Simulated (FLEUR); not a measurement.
## FLEUR run on C (P6/mmm, 3 atoms in the cell): self-consistent single point

Method of the run: FLEUR with PBEsol, all-electron FLAPW (FLEUR), scalar-relativistic valence.

This input was run:

Input of the input generator:

```
C
&input film=f /
6.5247273599 0.0000004609 0.0000000000
-3.2623640791 5.6505794160 0.0000000000
0.0000000000 0.0000000000 3.9684456487
1.0
1.0 1.0 1.0

3
6 0.0000000000 0.0000000000 0.0000000000
6 0.3333333333 0.6666666667 0.5000000000
6 0.6666666667 0.3333333333 0.5000000000

&comp jspins=1 /
&exco xctyp='PBEs' /
&kpt div1=9 div2=9 div3=12 gamma=t /
&end /
```

```xml
<?xml version="1.0" encoding="UTF-8" standalone="no"?>
<fleurInput fleurInputVersion="0.39">
   <comment>
      C                                                                                                   
   </comment>
   <calculationSetup>
      <cutoffs Kmax="4.5" Gmax="18.0" GmaxXC="18.0" numbands="0"/>
      <scfLoop itmax="100" minDistance="0.00001" maxIterBroyd="25" imix="Anderson" alpha="0.05" precondParam="0.0" spinf="2.0"/>
      <coreElectrons ctail="T" frcor="F" kcrel="0" coretail_lmax="0"/>
      <xcFunctional name="PBEs" relativisticCorrections="F"/>
      <magnetism jspins="1"/>
      <soc l_soc="F" theta="0.0" phi="0.0" spav="F"/>
      <expertModes spex="0" secvar="F"/>
      <geometryOptimization l_f="T" forcealpha="1.0" forcemix="BFGS" epsdisp="0.00001" epsforce="0.00001"/>
      <ldaU l_linMix="F" mixParam="0.05" spinf="1.0"/>
   </calculationSetup>
   <cell>
      <bzIntegration valenceElectrons="12.0" mode="hist" fermiSmearingEnergy="0.00367493">
         <kPointListSelection listName="default-1"/>
         <!-- k-points included here -->
         <xi:include xmlns:xi="http://www.w3.org/2001/XInclude" href="kpts.xml"> </xi:include>
      </bzIntegration>
      <!-- symmetry operations included here -->
      <xi:include xmlns:xi="http://www.w3.org/2001/XInclude" href="sym.xml"> </xi:include>
      <bulkLattice scale="1.0">
         <bravaisMatrix>
            <row-1>    6.5247273599000000     0.0000004609000000     0.0000000000000000</row-1>
            <row-2>   -3.2623640791000001     5.6505794160000002     0.0000000000000000</row-2>
            <row-3>    0.0000000000000000     0.0000000000000000     3.9684456486999999</row-3>
         </bravaisMatrix>
      </bulkLattice>
   </cell>
   <atomSpecies>
      <species name="Carbon (C)" element="C" atomicNumber="6">
         <mtSphere radius="1.76" gridPoints="609" logIncrement="0.017"/>
         <atomicCutoffs lmax="8" lnonsphr="6"/>
         <electronConfig flipSpins="F">
            <coreConfig>(1s1/2)</coreConfig>
            <valenceConfig>(2s1/2) (2p1/2) (2p3/2)</valenceConfig>
            <stateOccupation state="(2p1/2)" spinUp="0.3333333333333" spinDown="0.3333333333333"/>
            <stateOccupation state="(2p3/2)" spinUp="0.6666666666667" spinDown="0.6666666666667"/>
         </electronConfig>
         <energyParameters s="2" p="2" d="3" f="4"/>
      </species>
   </atomSpecies>
   <atomGroups>
      <atomGroup species="Carbon (C)">
         <relPos label="                   1">.0000000000 .0000000000 .0000000000</relPos>
         <force calculate="T" relaxXYZ="TTT"/>
      </atomGroup>
      <atomGroup species="Carbon (C)">
         <relPos label="                   2">1.000/3.000 -1.000/3.000 1.000/2.000</relPos>
         <relPos label="                   3">-1.000/3.000 1.000/3.000 1.000/2.000</relPos>
         <force calculate="T" relaxXYZ="TTT"/>
      </atomGroup>
   </atomGroups>
   <output dos="F" band="F" slice="F">
      <checks vchk="F" cdinf="F"/>
      <bandDOS minEnergy="-.5*Htr" maxEnergy="0.5*Htr" sigma="0.015" storeEVData="T"/>
      <vacuumDOS vacdos="F" integ="F" star="F" nstars="0" locx1="0.0" locy1="0.0" locx2="0.0" locy2="0.0" nstm="0" tworkf="0.0"/>
      <unfoldingBand unfoldBand="F" supercellX="1" supercellY="1" supercellZ="1"/>
      <plotting iplot="0" polar="F">
         <plot TwoD="T" vec1="  1.0  0.0  0.0" vec2="  0.0  1.0  0.0" vec3="  0.0  0.0  1.0" zero="  0.0  0.0  0.0" file="plot"/>
      </plotting>
      <chargeDensitySlicing numkpt="0" minEigenval="0.0" maxEigenval="0.0" nnne="0" pallst="F"/>
      <specialOutput eonly="F"/>
      <magneticCircularDichroism mcd="F" energyLo="-10.0" energyUp="0.0"/>
   </output>
  <!-- We include the file relax.xml here to enable relaxations (see documentation) -->
  <xi:include xmlns:xi="http://www.w3.org/2001/XInclude" href="relax.xml"> <xi:fallback/> </xi:include>
</fleurInput>
```

Output (repeated stretches shortened):

```
      Welcome to FLEUR        (www.flapw.de)
      MaX-Release 8.1          (www.max-centre.eu)

 ========== k-point set info ==========
 Selected k-point list: default-1
 k-point list type: mesh
 9 x 9 x 12
 Number of k points: 84

 ------------Calculation Setup---------------------------
           1           2           3           4           6           7          12          14          21          28          42          84
 Number of basis functions:          234
 Iteration:     1   Distance:       5.90752722 me/bohr^3
 Iteration:     2   Distance:       5.42106267 me/bohr^3
 Iteration:     3   Distance:       3.26102950 me/bohr^3
 Iteration:     4   Distance:       0.79327222 me/bohr^3
 Iteration:     5   Distance:       0.43337974 me/bohr^3
 Iteration:     6   Distance:       0.06728265 me/bohr^3
   [... 2 lines left out ...]
 Iteration:     9   Distance:       0.00338145 me/bohr^3
 Iteration:    10   Distance:       0.00021829 me/bohr^3
 Iteration:    11   Distance:       0.00004908 me/bohr^3
 Iteration:    12   Distance:       0.00002584 me/bohr^3
 Iteration:    13   Distance:       0.00000083 me/bohr^3

 Run finished successfully
 Stop message:
   Structural relaxation: Done

[file out, last iteration]
             iter=     14
          p o t e n t i a l   g e n e r a t o r
[...]
          integral of pseudo charge density inside the slab=        0.000000   0.000000
     coulomb potential in the interstitial region:
          density-coulomb potential integrals
          total density-coulomb potenti     -148.4855922105
          density-effective potential integrals for spin  1
          total density-effective poten   -1.6831865735E+02
          charge density-energy density integrals
          total charge density-energy d   -1.5283254710E+01
 Updated energy parameters for spin:           1
  Atom    1 2s branch from -9.47 to  0.98 htr. ; e_l = -0.0785
  Atom    1 2p branch from -9.99 to  1.13 htr. ; e_l =  0.1856
  Atom    1 3d branch from -9.99 to  4.05 htr. ; e_l =  0.4563
  Atom    1 4f branch from -9.99 to  6.86 htr. ; e_l =  0.6175
  Atom    2 2s branch from -9.46 to  0.99 htr. ; e_l = -0.0799
  Atom    2 2p branch from -9.99 to  1.14 htr. ; e_l =  0.1810
  Atom    2 3d branch from -9.99 to  4.06 htr. ; e_l =  0.4466
  Atom    2 4f branch from -9.99 to  6.87 htr. ; e_l =  0.6078
[...]
 fermi energy and band-weighting factors:
at   0.00000   0.00000   0.00000   k-weight:    0.001029
   10 eigenvalues :
   -0.340475    0.116087    0.133402    0.165617    0.165617    0.177907    0.177907    0.487971
    0.655328    0.658119
   [... 2 blocks of this kind left out ...]

[...]
FERMIE:
          first approx. to ef    (T=0)  :   0.346958 htr   (energy of the highest occ. eigenvalue)
          number of occ. states  (T=0)  :        517
          first approx. to seigv (T=0)  :   1.050828 htr
          sum of weights of occ. states :   6.001029
          sum of semicore charge        :   0.000000 e
FERHIS:  Fermi-Energy by histogram:
          bandgap                     :   0.000056 htr
          charge neutrality (T=0)     :   0.002058    (zero if the highest occ. eigenvalue is "entirely" occupied)
     EF_NEWTON:  Adjust Fermi-Energy by Newton-Method.
               Number of iterations needed  :   3
               The error in the weight is   : -0.35432E-11
               The error in ef is           :  0.25779E-12 htr
     -->  new fermi energy            :   0.347871 htr
          valence charge              :  12.000000 e
          actual charge blw ef-8kt    :  11.080247 e
          actual charge blw ef+8kt    :  12.000000 e
          number of occ. states       :       555
          sum of the valence weights  :    6.000000
          entropy         :   0.327087 *kb htr/K =   0.00000 htr/K
          sum of val. single particle energies:         1.0506512908 htr
 Direct bandgap for spin            1 :    1.2149060892976404E-002  Htr
 at k-point           13  with k-vector    0.0000000000000000       0.11111111111111110       0.41666666666666669
          valence density: spin= 1
[...]
     l-like charge
     atom     s        p        d        f        total
 -->  1    1.34379  1.29246  0.05412  0.00767    2.69879
 -->  2    1.23167  1.46408  0.06150  0.00770    2.76595
          total charge for spin  1=   12.000000
          interst. charge =       3.769319
          mt charge=              2.698789    2.765946
          total charge  =   12.000000
          z=  6.     r(1)=  0.571012E-04     dx= 0.017000     m.t.index= 609
               n    l     j    energy       weight
               1.   0.   0.5   -9.4727      2.0000
          atom type    1  (spin 1)
          kinetic energy=  0.317560317685E+02     sum of the eigenvalues= -0.189454650422E+02
          0.00000522  electrons lost from core.
          z=  6.     r(1)=  0.571012E-04     dx= 0.017000     m.t.index= 609
               n    l     j    energy       weight
               1.   0.   0.5   -9.4639      2.0000
          atom type    2  (spin 1)
          kinetic energy=  0.317659870093E+02     sum of the eigenvalues= -0.189278590426E+02
          0.00000524  electrons lost from core.
          total charge for spin  1=   18.000000
          interst. charge =       3.769334
          mt charge=              4.698784    4.765941
          total charge  =   18.000000
          zc=    18.000000     qfix=    1.000000
     t o t a l  e n e r g y
          sum of eigenvalues =               -55.7505318366
          density-coulomb potential int     -148.4855922105
          density-effective potential i     -168.3186573476
          charge density-ex.-corr.energ      -15.2832547097
          el.-nucl. inter. diff. m.t.         42.4532320251
          Madelung term for atom type:        -3.0399645244
          el.-nucl. inter. diff. m.t.         85.0599428465
          Madelung term for atom type:        -5.8689870740
 ---->    total energy=                     -113.3800517739 htr
 ---->    (input%tkb*entropy) TS=              0.0012020215 htr
 ---->    free energy=                      -113.3812537955 htr
      extrapolation for T->0
 ---->    total electron energy=            -113.3806527847 htr
 ***** TOTAL FORCES ON ATOMS *****
 TOTAL FORCE FOR ATOM TYPE=  1  X=  0.000   Y=  0.000   Z=  0.000
                       FX_TOT= 0.000000 FY_TOT= 0.000000 FZ_TOT= 0.000000
 TOTAL FORCE FOR ATOM TYPE=  2  X=  3.262   Y= -1.884   Z=  1.984
                       FX_TOT= 0.000000 FY_TOT= 0.000000 FZ_TOT= 0.000000
 Structural relaxation: Done
```

The run converged in 13 iterations. FLEUR gives forces in its relaxation mode, with a further iteration, so its stop message speaks of a relaxation.

The starting cell was generated: these elements placed on a structure prototype, without a prior relaxation; it need not be a known phase or ordering of this composition. Values depend on the basis (sphere radii, cutoffs, local orbitals), which need not be converged. The log's line on a gap gives a spacing of levels on this mesh, which the program prints for metals too.

Cost on one core of a shared machine: roughly 40 s.
